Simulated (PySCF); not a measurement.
Gas-phase reaction: 2 B₃O₃F₃ ⇌ 3 B₂O₂ + 6 F

Computed with PySCF and rigid-rotor harmonic-oscillator thermochemistry at 1 bar. Table values come from the NASA 1993 polynomials. After a fit of one offset per element over all species, the range-separated, M06-2X, PBE0/def2-QZVP and CCSD(T)/def2-TZVPP enthalpies, where run, lie to one side of the table for B₃O₃F₃ (-22 kJ/mol): a fault of the table's entry, another state or a shared error of the levels is possible; this was not checked at source. † marks an energy on the PBE0/def2-TZVP geometry and frequencies; other levels use their own. MP2 freezes the core. 6-31G* has spherical d functions here. Open shells (unrestricted): F (multiplicity 2, electronic degeneracy 6); the rest are closed-shell singlets. Spin-orbit splitting is ignored; it lowers the true energy and changes the entropy of F. B3LYP is the form with VWN-RPA correlation. MP2 isn't extrapolated to the basis-set limit; its ΔH°(298 K) is 3806.7 kJ in def2-SVP and 3915.5 kJ in def2-TZVPP. The harmonic model lacks anharmonicity and excited electronic states, which grow with temperature; levels with a mode under 35 cm⁻¹ are left out. The table's entry may be an old estimate for B₃O₃F₃, B₂O₂ (not checked at source).

```json
[
 {"level": "table", "ΔH°(298 K), kJ": "3838.5", "minus table": "-", "ΔG°(2500 K), kJ": "1300.7"},
 {"level": "B3LYP/6-31G*", "ΔH°(298 K), kJ": "3857.6", "minus table": "19.1", "ΔG°(2500 K), kJ": "1258.5"},
 {"level": "B3LYP/def2-TZVP†", "ΔH°(298 K), kJ": "3746.8", "minus table": "-91.7", "ΔG°(2500 K), kJ": "1142.5"},
 {"level": "M06-2X/def2-TZVP†", "ΔH°(298 K), kJ": "4005.2", "minus table": "166.7", "ΔG°(2500 K), kJ": "1400.9"},
 {"level": "MP2/def2-TZVPP†", "ΔH°(298 K), kJ": "3915.5", "minus table": "77.0", "ΔG°(2500 K), kJ": "1311.2"},
 {"level": "PBE0/def2-QZVP†", "ΔH°(298 K), kJ": "3850.6", "minus table": "12.1", "ΔG°(2500 K), kJ": "1246.2"},
 {"level": "PBE0/def2-TZVP", "ΔH°(298 K), kJ": "3851.6", "minus table": "13.1", "ΔG°(2500 K), kJ": "1247.2"},
 {"level": "LDA/def2-TZVP†", "ΔH°(298 K), kJ": "4533.9", "minus table": "695.4", "ΔG°(2500 K), kJ": "1929.5"}
]
```
